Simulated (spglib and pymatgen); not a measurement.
# LiO₈ in Cm

Space group Cm (No. 8); a = 7.8984 Å, b = 5.9013 Å, c = 5.2497 Å, α = 90.00°, β = 122.97°, γ = 90.00°

```tsv
atom	site	symmetry	x	y	z
Li	2a	m	0.2172	0.0000	0.9422
O	4b	1	0.4461	0.2190	0.0363
O	4b	1	0.0766	0.2895	0.9681
O	2a	m	0.2243	0.5000	0.5936
O	2a	m	0.3004	0.0000	0.4160
O	2a	m	0.3496	0.5000	0.5237
O	2a	m	0.1726	0.0000	0.4822
```

### Question
Generate every atomic position in the conventional cell.

### Answer
18 atoms, in fractional coordinates:

```csv
atom,x,y,z
Li,0.2172,0.0000,0.9422
Li,0.7172,0.5000,0.9422
O,0.4461,0.2190,0.0363
O,0.4461,0.7810,0.0363
O,0.9461,0.2810,0.0363
O,0.9461,0.7190,0.0363
O,0.0766,0.2895,0.9681
O,0.0766,0.7105,0.9681
O,0.5766,0.2105,0.9681
O,0.5766,0.7895,0.9681
O,0.2243,0.5000,0.5936
O,0.7243,0.0000,0.5936
O,0.3004,0.0000,0.4160
O,0.8004,0.5000,0.4160
O,0.3496,0.5000,0.5237
O,0.8496,0.0000,0.5237
O,0.1726,0.0000,0.4822
O,0.6726,0.5000,0.4822
```

The structure is the DFT-relaxed one (GGA, GGA+U or r2SCAN) of Materials Project entry mp-1235059. Worked out with spglib and pymatgen to 0.01 Å.
